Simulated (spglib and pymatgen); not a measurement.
## HoPtF₇ in P2₁/c

Space group P2₁/c (No. 14); a = 8.7304 Å, b = 5.4044 Å, c = 11.8317 Å, α = 90.00°, β = 117.57°, γ = 90.00°

```csv
atom,site,symmetry,x,y,z
Ho,4e,1,0.1862,0.7386,0.2641
Pt,4e,1,0.2714,0.2417,0.0424
F,4e,1,0.2950,0.0658,0.4125
F,4e,1,0.7262,0.0665,0.0424
F,4e,1,0.5219,0.2238,0.1403
F,4e,1,0.0208,0.2535,0.4490
F,4e,1,0.2772,0.5416,0.1349
F,4e,1,0.2544,0.0560,0.1769
F,4e,1,0.0337,0.4057,0.2317
```

Task: Generate every atomic position in the conventional cell.

Result: 36 atoms, in fractional coordinates:

```csv
atom,x,y,z
Ho,0.1862,0.7386,0.2641
Ho,0.1862,0.7614,0.7641
Ho,0.8138,0.2386,0.2359
Ho,0.8138,0.2614,0.7359
Pt,0.2714,0.2417,0.0424
Pt,0.2714,0.2583,0.5424
Pt,0.7286,0.7417,0.4576
Pt,0.7286,0.7583,0.9576
F,0.2950,0.0658,0.4125
F,0.2950,0.4342,0.9125
F,0.7050,0.5658,0.0875
F,0.7050,0.9342,0.5875
F,0.2738,0.5665,0.4576
F,0.2738,0.9335,0.9576
F,0.7262,0.0665,0.0424
F,0.7262,0.4335,0.5424
F,0.4781,0.7238,0.3597
F,0.4781,0.7762,0.8597
F,0.5219,0.2238,0.1403
F,0.5219,0.2762,0.6403
F,0.0208,0.2465,0.9490
F,0.0208,0.2535,0.4490
F,0.9792,0.7465,0.5510
F,0.9792,0.7535,0.0510
F,0.2772,0.5417,0.1349
F,0.2772,0.9583,0.6349
F,0.7228,0.0417,0.3651
F,0.7228,0.4583,0.8651
F,0.2544,0.0560,0.1769
F,0.2544,0.4440,0.6769
F,0.7456,0.5560,0.3231
F,0.7456,0.9440,0.8231
F,0.0337,0.0943,0.7317
F,0.0337,0.4057,0.2317
F,0.9663,0.5943,0.7683
F,0.9663,0.9057,0.2683
```

Structure: Materials Project mp-17651, relaxed with DFT. Analysis: spglib and pymatgen, 0.01 Å.
